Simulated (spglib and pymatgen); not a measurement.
Space group C2/m (No. 12); a = 4.904 Å, b = 8.480 Å, c = 4.984 Å, α = 90.00°, β = 109.44°, γ = 90.00°

```csv
atom,site,symmetry,x,y,z
Li,2b,2/m,0.0000,0.5000,0.0000
Li,2c,2/m,0.5000,0.5000,0.5000
Li,4h,2,0.5000,0.1612,0.5000
Mn,4g,2,0.0000,0.1671,0.0000
O,4i,m,0.2203,0.0000,0.2277
O,8j,1,0.2538,0.3219,0.2246
```

Generate every atomic position in the conventional cell.

24 atoms, in fractional coordinates:

```tsv
atom	x	y	z
Li	0.0000	0.5000	0.0000
Li	0.5000	0.0000	0.0000
Li	0.0000	0.0000	0.5000
Li	0.5000	0.5000	0.5000
Li	0.0000	0.3388	0.5000
Li	0.0000	0.6612	0.5000
Li	0.5000	0.1612	0.5000
Li	0.5000	0.8388	0.5000
Mn	0.0000	0.1671	0.0000
Mn	0.0000	0.8329	0.0000
Mn	0.5000	0.3329	0.0000
Mn	0.5000	0.6671	0.0000
O	0.2203	0.0000	0.2277
O	0.2797	0.5000	0.7723
O	0.7203	0.5000	0.2277
O	0.7797	0.0000	0.7723
O	0.2462	0.1781	0.7754
O	0.2462	0.8219	0.7754
O	0.2538	0.3219	0.2246
O	0.2538	0.6781	0.2246
O	0.7462	0.3219	0.7754
O	0.7462	0.6781	0.7754
O	0.7538	0.1781	0.2246
O	0.7538	0.8219	0.2246
```

The structure is the DFT-relaxed one (GGA, GGA+U or r2SCAN) of Materials Project entry mp-18988. By spglib and pymatgen, symprec 0.01 Å.
